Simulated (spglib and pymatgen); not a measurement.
Cs₂H₆Pt in Fm-3m

Space group Fm-3m (No. 225); a = 8.972 Å, b = 8.972 Å, c = 8.972 Å, α = 90.00°, β = 90.00°, γ = 90.00°

```csv
atom,site,symmetry,x,y,z
Cs,8c,-43m,0.2500,0.2500,0.2500
H,24e,4m.m,0.0000,0.0000,0.1831
Pt,4a,m-3m,0.0000,0.0000,0.0000
```

**Question.** Generate every atomic position in the conventional cell.

**Answer.** 36 atoms, in fractional coordinates:

```tsv
atom	x	y	z
Cs	0.2500	0.2500	0.2500
Cs	0.2500	0.2500	0.7500
Cs	0.2500	0.7500	0.2500
Cs	0.2500	0.7500	0.7500
Cs	0.7500	0.2500	0.2500
Cs	0.7500	0.2500	0.7500
Cs	0.7500	0.7500	0.2500
Cs	0.7500	0.7500	0.7500
H	0.0000	0.0000	0.1831
H	0.0000	0.0000	0.8169
H	0.0000	0.1831	0.0000
H	0.0000	0.3169	0.5000
H	0.0000	0.5000	0.3169
H	0.0000	0.5000	0.6831
H	0.0000	0.6831	0.5000
H	0.0000	0.8169	0.0000
H	0.1831	0.0000	0.0000
H	0.1831	0.5000	0.5000
H	0.3169	0.0000	0.5000
H	0.3169	0.5000	0.0000
H	0.5000	0.0000	0.3169
H	0.5000	0.0000	0.6831
H	0.5000	0.1831	0.5000
H	0.5000	0.3169	0.0000
H	0.5000	0.5000	0.1831
H	0.5000	0.5000	0.8169
H	0.5000	0.6831	0.0000
H	0.5000	0.8169	0.5000
H	0.6831	0.0000	0.5000
H	0.6831	0.5000	0.0000
H	0.8169	0.0000	0.0000
H	0.8169	0.5000	0.5000
Pt	0.0000	0.0000	0.0000
Pt	0.0000	0.5000	0.5000
Pt	0.5000	0.0000	0.5000
Pt	0.5000	0.5000	0.0000
```

The structure is the DFT-relaxed one (GGA, GGA+U or r2SCAN) of Materials Project entry mp-643243. Worked out with spglib and pymatgen to 0.01 Å.
